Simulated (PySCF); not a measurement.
A structure optimised at PBE-D3(BJ)/def2-SVP, used in a PySCF frequency run:

```xyz
5

F      1.0870    -0.6276    -1.6650
C      0.0000     0.0000    -1.2118
F      0.0000     1.2552    -1.6650
F     -1.0870    -0.6276    -1.6650
I      0.0000     0.0000     0.9854
```
Charge 0, spin multiplicity 1.

Question: Write its SMILES, formula and point group.

Answer: FC(F)(F)I, CF3I, C3v

Question: What are its rotational constants (standard atomic weights)?

Answer: 5.6283, 1.4755, 1.4755 GHz
